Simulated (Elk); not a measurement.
A self-consistent single point of KI (I4mm, 2 atoms in the cell) with Elk.

Method: LDA (PW92), all-electron FP-LAPW, Elk's shipped species files, APW+lo basis with extra local orbitals run with Elk.

```yaml
crystal:
  lattice:
    - [0.00000, 3.51733, 3.51733]
    - [3.51733, 0.00000, 3.51733]
    - [3.51733, 3.51733, 0.00000]
  atoms:
    - { symbol: K, position: [0.00711, 0.00711, 0.99289] }
    - { symbol: I, position: [0.50000, 0.50000, 0.50000] }
```

Reference input (self-consistent single point, DFT, LDA (PW92), all-electron FP-LAPW, Elk's shipped species files, APW+lo basis with extra local orbitals): rgkmax = 7.5; swidth = 0.00183747 Ha; ngridk = 3 3 3; gmaxvr = 16 1/bohr; nxlo = 2; lorbcnd = true; lmaxi = 3; maxscl = 100. This run's input differs from it in these lines:

```diff
@@ -42,3 +42,3 @@
 ngridk
-  3 3 3
+  8 8 8
```

Output (repeated stretches shortened):

```
│ Self-consistent loop started │
│ Loop number : 1 │
 total energy                :     -7721.68172741
│ Loop number : 2 │
 total energy                :     -7721.58386991
RMS change in Kohn-Sham potential (target) :   0.6324545358E-01 (  0.1000000000E-05)
Absolute change in total energy (target)   :   0.9785750281E-01 (  0.1000000000E-03)
│ Loop number : 3 │
 total energy                :     -7720.86834082
RMS change in Kohn-Sham potential (target) :   0.5738423571E-01 (  0.1000000000E-05)
Absolute change in total energy (target)   :   0.7399934606     (  0.1000000000E-03)
│ Loop number : 4 │
   [... lines left out ...]
Absolute change in total energy (target)   :   0.9828156426E-03 (  0.1000000000E-03)
│ Loop number : 13 │
 total energy                :     -7714.00863940
RMS change in Kohn-Sham potential (target) :   0.1063437887E-06 (  0.1000000000E-05)
Absolute change in total energy (target)   :   0.2162766395E-03 (  0.1000000000E-03)
│ Loop number : 14 │
 total energy                :     -7714.00864547
RMS change in Kohn-Sham potential (target) :   0.3025482178E-07 (  0.1000000000E-05)
Absolute change in total energy (target)   :   0.4799416729E-04 (  0.1000000000E-03)
Convergence targets achieved

│ Loop number : 15 │

Energies :
 Fermi                       :     0.404168792922E-01
 total energy                :     -7714.00864685

Density of states at Fermi energy :   0.5442802648E-07
 (states/Hartree/unit cell)

Estimated indirect band gap :   0.1339381919
 from k-point      1 to k-point      1
Estimated direct band gap   :   0.1339381919
 at k-point      1

Charges :
 core                        :    46.00000000
 valence                     :    26.00000000
 interstitial                :    3.451233578
 muffin-tins (core leakage)
  species :    1 (K)
   atom    1                 :    17.57425279     (  0.1158515452E-06)
  species :    2 (I)
   atom    1                 :    50.97451363     (  0.2052673540E-03)
 total in muffin-tins        :    68.54876642
 total calculated charge     :    72.00154476
 total charge                :    72.00000000
 error                       :   0.1544758420E-02

│ Self-consistent loop stopped │
```

The run converged in 15 iterations. The count includes the last loop, which Elk runs after its targets are met. Against the reference run the free energy drops by 5.0 meV/atom and the gap on the mesh hardly changes (3.638 to 3.645 eV).

The starting cell has typed, rounded lattice constants, without a prior relaxation at this level. Its lattice was rescaled by up to half a per cent. One atom was moved a little off its site on purpose. Spin-orbit coupling is off. Values depend on the basis (sphere radii, cutoffs, local orbitals), which need not be converged.
